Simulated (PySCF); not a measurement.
Vertical excitations of a molecule C3H6O2Si from TDDFT-CAM-B3LYP/def2-SVPD run with PySCF 2.14.0, as energy in eV (oscillator strength): 3.30 (0.001), 5.50 (0.064), 5.98 (0.004), 6.55 (0.001), 6.72 (0.014), 6.98 (0.001), 7.57 (0.135), 7.69 (0.011), 7.80 (0.010), 7.87 (0.001). Lowest triplet (TDA): 2.67 eV. Geometry optimised at B3LYP-D3(BJ)/def2-SVP. One conformer was computed; it need not be the lowest.

### Question
Which structure fits?
(A) C[C@H]1O[SiH2]C1=O
(B) C=CO[SiH2]C=O
(C) O=C1CO[SiH2]C1
(D) C=C1CO[Si@H]1O

### Answer
A, C[C@H]1O[SiH2]C1=O
